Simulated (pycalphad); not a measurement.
An equivalent pycalphad script:

```python
from pycalphad import Database, equilibrium, calculate, variables as v
import numpy as np
db = Database('COST507.tdb')
comps = ['W', 'AL', 'VA']
phases = ['AL12W', 'AL2W', 'AL4W', 'AL5W', 'AL77W23', 'AL7W3', 'BCC_A2', 'FCC_A1', 'LIQUID']
eq = equilibrium(db, comps, phases, {v.X('AL'): 0.745, v.T: np.arange(3050, 499, -75), v.P: 101325, v.N: 1}, output=['HM', 'SM'])
```

Computed with pycalphad from the COST 507 light-alloy database (1999), at 1 atm. No gas phase is included, though pure Al would boil below 3050 K. The data set is of 1999 and partly superseded. Phase fractions are per mole of atoms. Diffusion is slow at the low end, where real alloys seldom reach equilibrium.

Results at three of the temperatures:

```
T = 2750.00 K, P = 101325 Pa, N = 1 mol of atoms
G = -203849 J/mol, H = 83971 J/mol, S = 104.66 J/(mol K)  (SER reference)
chemical potentials (J/mol): W -192752, Al -207648
phase             fraction       x(W)      x(Al)
LIQUID              1.0000     0.2550     0.7450
```

```
T = 2000.00 K, P = 101325 Pa, N = 1 mol of atoms
G = -129067 J/mol, H = 59464 J/mol, S = 94.27 J/(mol K)  (SER reference)
chemical potentials (J/mol): W -121302, Al -131725
phase             fraction       x(W)      x(Al)
LIQUID              0.9937     0.2509     0.7491
BCC_A2              0.0063     0.9095     0.0905
```

```
T = 1550.00 K, P = 101325 Pa, N = 1 mol of atoms
G = -89269 J/mol, H = 26266 J/mol, S = 74.54 J/(mol K)  (SER reference)
chemical potentials (J/mol): W -85417, Al -90587
phase             fraction       x(W)      x(Al)
AL4W                0.9146     0.2000     0.8000
BCC_A2              0.0854     0.8441     0.1559
```

Changes of the phase set, refined by bisection:

| T (K) | phases above | phases below |
|---|---|---|
| 2035.7 | liquid | bcc + liquid |
| 1926 ± 1 | bcc + liquid | AL2W + liquid |
| 1706.9 | AL2W + liquid | AL7W3 + liquid |
| 1648.3 | AL7W3 + liquid | AL77W23 + AL7W3 |
| 1580.1 | AL77W23 + AL7W3 | AL77W23 + bcc |
| 1571.1 | AL77W23 + bcc | AL4W + bcc |

Database names, with the compositions (at.%) that they take in these runs: AL2W: Al 67 W 33; AL7W3: Al 70 W 30; AL77W23: Al 77 W 23; AL4W: Al 80 W 20. BCC_A2 is bcc.
